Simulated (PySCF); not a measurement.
Gas-phase reaction: 2 GaH3 + N2 → 2 GaNH2 + 2 H

Energies from PySCF, thermal terms from the rigid-rotor harmonic-oscillator model, ideal gas at 1 bar. † marks an energy on the PBE0/def2-TZVP geometry and frequencies; other levels use their own. MP2 and CCSD(T) freeze the core. Open shells (unrestricted): H (multiplicity 2); the rest are closed-shell singlets. Ga: all electrons, no relativistic terms. GaH3, GaNH2: computed as isolated molecules; such fragments, hydroxides, amides, oligomers or adducts are transient or little studied in the gas. MP2 isn't extrapolated to the basis-set limit; its ΔH°(298 K) is 379.0 kJ in def2-SVP and 347.0 kJ in def2-TZVPP. CCSD(T) isn't extrapolated to the basis-set limit; its ΔH°(298 K) is 391.0 kJ in def2-SVP and 371.6 kJ in def2-TZVPP. The harmonic model lacks anharmonicity and excited electronic states, which grow with temperature; levels with a mode under 35 cm⁻¹ are left out.

| level | ΔE electronic, kJ | ΔH°(298 K), kJ | ΔS°(298 K), J/K | ΔG°(1400 K), kJ |
|---|---|---|---|---|
| CCSD(T)/def2-SVP† | 376 | 391 | 104 | 228 |
| MP2/def2-TZVPP† | 332 | 347 | 104 | 184 |
| PBE0/def2-SVP† | 308 | 323 | 104 | 160 |
| PBE0/def2-TZVP | 301 | 316 | 104 | 153 |
| LDA/def2-TZVP† | 290 | 305 | 104 | 142 |
| ωB97X-V/def2-TZVP† | 357 | 372 | 104 | 209 |
ΔH° is lowest at LDA/def2-TZVP† and highest at CCSD(T)/def2-SVP†. No reference value is set beside these.
